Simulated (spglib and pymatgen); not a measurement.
Film: LiTb(CuP)2, P-3m1 (No. 164), a = b = 3.9641 Å, c = 6.6010 Å, α = β = 90.00°, γ = 120.00°.

Substrate: InP, F-43m (No. 216), a = b = c = 5.9039 Å, α = β = γ = 90.00°; face (001).

### Question
How well do low-index faces of LiTb(CuP)2 match InP (001)? Give a small common cell within about 3 % in length and 1 % in angle.

### Answer
One answer among several that fit: lattice matching after Zur and McGill, cells up to 250 Å², about 3 % in length and 1 % in angle, strain as put on the film; geometry alone, chemistry at the interface ignored.

| film face | film meshes | substrate meshes | area (Å²) | side 1 (Å) | side 2 (Å) | angle (°) | strain 1 (%) | strain 2 (%) |
|---|---|---|---|---|---|---|---|---|
| (001) | 15 | 12 | 209.1 | 11.81 | 18.67 | 71.6 | -0.7 | +2.8 |
| (100) | none | – | – | – | – | – | – | – |
| (110) | none | – | – | – | – | – | – | – |
| (012) | none | – | – | – | – | – | – | – |

InP: Structure: Materials Project mp-20351, relaxed with DFT.

Structure: Materials Project mp-8220, relaxed with DFT. Analysis: spglib and pymatgen, 0.01 Å.
